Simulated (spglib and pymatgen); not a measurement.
Space group C222₁ (No. 20); a = 9.309 Å, b = 11.754 Å, c = 11.516 Å, α = β = γ = 90.00°

```
atom  site  symmetry       x       y       z
----  ----  --------  ------  ------  ------
Cd      4b       .2.  0.0000  0.5778  0.2500
Te      4a       2..  0.6748  0.0000  0.0000
Pb      8c         1  0.2087  0.2860  0.2398
Pb      4b       .2.  0.0000  0.0083  0.2500
Pb      8c         1  0.0054  0.2200  0.5151
Pb      4a       2..  0.2988  0.0000  0.0000
O       8c         1  0.0183  0.4382  0.1024
O       8c         1  0.3496  0.1717  0.1279
O       8c         1  0.3177  0.4307  0.1051
O       8c         1  0.3300  0.1406  0.4071
O       8c         1  0.1278  0.1195  0.8493
```

**Question.** Do the factor-group analysis of the Γ-point phonons.

**Answer.** Point group 222, 36 atoms in the primitive cell, 108 modes. Γ = 25A + 29B1 + 27B2 + 27B3. Acoustic: B1 + B2 + B3. IR active: 28B1 + 26B2 + 26B3. Raman active: 25A + 28B1 + 26B2 + 26B3. Silent: none. (Labels as in phonopy's character tables, standard setting.)

**Question.** State what symmetry allows for the dielectric, piezoelectric and elastic tensors.

**Answer.** 
```
Quantity                                                                               Result
------------------------  -------------------------------------------------------------------
Point group                                                                               222
Centre of inversion                                                                        no
Chiral (Sohncke) group                                                                    yes
Spontaneous polarisation                                                            forbidden
Dielectric tensor                                       3 independent; non-zero ε11, ε22, ε33
Piezoelectric tensor                                    3 independent; non-zero d14, d25, d36
Elastic tensor            9 independent; non-zero C11, C12, C13, C22, C23, C33, C44, C55, C66
```

(Cartesian frame: a along x, b in the xy plane; Voigt indices.)

The structure is the DFT-relaxed one (GGA, GGA+U or r2SCAN) of Materials Project entry mp-1203009. Analysis: spglib and pymatgen, 0.01 Å.
